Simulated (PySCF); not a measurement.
Gas-phase reaction: 2 GeHCl + 3 GeH4 → GeH2Cl2 + 4 GeH3

Computed with PySCF (xtb for GFN2) and rigid-rotor harmonic-oscillator thermochemistry at 1 bar. † marks an energy on the PBE0/def2-TZVP geometry and frequencies; other levels use their own. MP2 and CCSD(T) freeze the core. 6-31G* has spherical d functions here. Open shells (unrestricted): GeH3 (multiplicity 2); the rest are closed-shell singlets. GFN2 has no spin-polarisation term. B3LYP is the form with VWN-RPA correlation. Ge: all electrons, no relativistic terms. GeHCl, GeH3: computed as isolated molecules; such fragments, hydroxides, amides, oligomers or adducts are transient or little studied in the gas. MP2 isn't extrapolated to the basis-set limit. CCSD(T) isn't extrapolated to the basis-set limit.

```tsv
level	ΔH°(298 K), kJ
B3LYP/6-31G*	338
CCSD(T)/def2-TZVPP†	(withheld)
GFN2-xTB	575
HF/6-31G*	(withheld)
MP2/def2-SVP†	(withheld)
MP2/def2-TZVPP†	283
PBE/def2-SVP	317
r2SCAN/def2-TZVP†	(withheld)
ωB97X-V/def2-TZVP†	322
```

Question: Fill in the missing entries.

Answer: 
- CCSD(T)/def2-TZVPP†, ΔH°(298 K), kJ: 301
- HF/6-31G*, ΔH°(298 K), kJ: 186
- MP2/def2-SVP†, ΔH°(298 K), kJ: 259
- r2SCAN/def2-TZVP†, ΔH°(298 K), kJ: 267
